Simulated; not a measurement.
Input (CCSD(T,full)/cc-pwCVTZ):
A basis named .json is the Basis Set Exchange file of that set.

Input for the program:
```yaml
crystal:
  periodic: [false, false, false]
  atoms:
    - {symbol: C, position_ang: [2.02642509, -0.88903681, 0.36748483]}
    - {symbol: C, position_ang: [0.60912094, -0.47681478, 0.45787108]}
    - {symbol: C, position_ang: [-0.27106483, -0.91193448, -0.74027805]}
    - {symbol: C, position_ang: [-1.54801548, -0.07023102, -0.59721377]}
    - {symbol: C, position_ang: [-1.10961479, 1.23803452, 0.11547125]}
    - {symbol: C, position_ang: [0.38051172, 1.05001014, 0.46223881]}
    - {symbol: H, position_ang: [2.66161842, -0.46909363, -0.40314972]}
    - {symbol: H, position_ang: [2.44426955, -1.65666669, 1.00275911]}
    - {symbol: H, position_ang: [0.16318319, -0.89680487, 1.36633174]}
    - {symbol: H, position_ang: [0.25405574, -0.66253217, -1.66683488]}
    - {symbol: H, position_ang: [-0.46007939, -1.98568894, -0.75100207]}
    - {symbol: H, position_ang: [-2.02048616, 0.12009219, -1.56136181]}
    - {symbol: H, position_ang: [-2.27924696, -0.60418236, 0.01251972]}
    - {symbol: H, position_ang: [-1.26263668, 2.11571025, -0.51320318]}
    - {symbol: H, position_ang: [-1.69858046, 1.39463114, 1.02028606]}
    - {symbol: H, position_ang: [1.01238599, 1.49661122, -0.31079429]}
    - {symbol: H, position_ang: [0.66134068, 1.50775857, 1.41100461]}
basis:
  gaussian:
    orbitals: cc-pwCVTZ.json
magnetization: {spin_polarized: true, initial_magnetization: 1}
correlation: {method: ccsd_t, frozen_orbitals: {C: 0, H: 0}}
```

End of the output:

```
integrals: 11.53 GiB planned
2354 factors; integrals over basis functions are off by at most 1.2e-3 eV
3.10 GiB of device memory are held for the factors and their scratch space
mean field: 3.09 GiB planned
mean field evaluation 1: about -6353.1284 eV, gradient 2.8e1 eV
mean field evaluation 2: about -6353.1292 eV, gradient 2.8e1 eV
mean field evaluation 4: about -6357.7423 eV, gradient 4.3e0 eV
mean field evaluation 8: about -6357.8736 eV, gradient 1.8e-1 eV
mean field evaluation 16: about -6357.8646 eV, gradient 8.9e-1 eV
mean field -6357.87418033 eV, -233.6475666051 hartree, gradient 2.4e-6 eV, S^2 0.763587; 0 other end points of the search recorded, 0 dependent functions left out
reference -6357.87418033 eV, -233.6475666051 hartree; 24, 23 occupied and 388, 389 virtual orbitals, 2354 factors
second order -35.17260720 eV of doubles, -0.00000000 eV of singles
coupled cluster: 54.25 GiB planned
cycle   1  -36.26388662 eV  change    -1.1e0 eV  update   1.0e-1
cycle   2  -36.99268359 eV  change   -7.3e-1 eV  update   2.9e-2
cycle   3  -37.11258678 eV  change   -1.2e-1 eV  update   1.3e-2
cycle   4  -37.10779609 eV  change    4.8e-3 eV  update   4.1e-3
cycle   5  -37.10806918 eV  change   -2.7e-4 eV  update   2.2e-3
cycle   6  -37.10886718 eV  change   -8.0e-4 eV  update   8.1e-4
cycle   7  -37.10876954 eV  change    9.8e-5 eV  update   3.1e-4
cycle   8  -37.10871909 eV  change    5.0e-5 eV  update   1.1e-4
cycle   9  -37.10871915 eV  change   -6.1e-8 eV  update   3.6e-5
perturbative correction -1.29319289 eV, -0.0475239623 hartree
Total energy: -6396.27609237 eV, -235.0588108428 hartree
```

It need not be the lowest isomer of its formula.
